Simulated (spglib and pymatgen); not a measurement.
Space group I-43m (No. 217); a = 9.4602 Å, b = 9.4602 Å, c = 9.4602 Å, α = 90.00°, β = 90.00°, γ = 90.00°

```csv
atom,site,symmetry,x,y,z
Ca,8c,.3m,0.2510,0.2510,0.2510
Al,12d,-4..,0.0000,0.2500,0.5000
W,2a,-43m,0.0000,0.0000,0.0000
O,24g,..m,0.1534,0.1534,0.4563
O,8c,.3m,0.3896,0.3896,0.3896
```

Problem. With the formal charges Ca +2, Al +3, W +6, O -2, give the electrostatic site potentials and the Ewald energy per formula unit.

Solution. Ewald energy -994.32 eV per Ca4Al6WO16 (-95937 kJ/mol). Potentials: Ca (8c) -20.50 V, Al (12d) -37.60 V, W (2a) -55.33 V, O (24g) 24.78 V, O (8c) 27.62 V (zero of potential: the cell average). This is the point-charge term alone, without repulsion, polarisation or covalency.

The structure is the DFT-relaxed one (GGA, GGA+U or r2SCAN) of Materials Project entry mp-19145. By spglib and pymatgen, symprec 0.01 Å.
